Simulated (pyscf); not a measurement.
A first-order saddle from PySCF, ωB97X-D3(BJ)/def2-SVP:

```xyz
7

C     -1.4829    -0.2494     0.4353
C     -0.2718    -0.1528    -0.1261
Br    -0.0531    -0.6051    -2.0698
H     -2.3912    -0.5000    -0.1243
H     -1.5706    -0.0477     1.5113
H     -0.5517     0.6582    -1.2630
H      0.6970     0.0762     0.3275
```
Charge +1, spin multiplicity 1.

Surface: singlet, charge 1. Lowest wavenumbers (cm⁻¹): 1074i, 326, 421, 521, 677.

Question: Which two sides does it connect, and which bonds change?

Answer: H₂C=CH–BrH⁺ (SMILES C=C[BrH+]) ⇌ H₃C–CH⁺–Br (SMILES C[CH+]Br), a hydrogen shift read from left to right: Br–H broken and C–H formed. At CCSD(T)/def2-TZVPP + ΔMP2(QZVPP) it lies +23.2 kcal/mol from the left side and +39.8 kcal/mol from the right (each side as separated species at their lowest minima found). H₂C=CH–BrH⁺ lies 20.4 kcal/mol over its isomer cyclic C₂H₄Br+ (SMILES C1C[Br+]1) (electronic energy, ωB97M-D3(BJ)). One saddle was located; it need not be the lowest between these sides. The CCSD(T) − MP2 part came from the unnamed code, without density fitting, on the same reference. The frozen core leaves the outer d or s,p core shells of the metals and heavy elements correlated in the MP2 and CC values, and def2-TZVPP describes them poorly, which can shift differences by a few kcal/mol. Elements up to Kr have no core potential and no relativistic terms here.
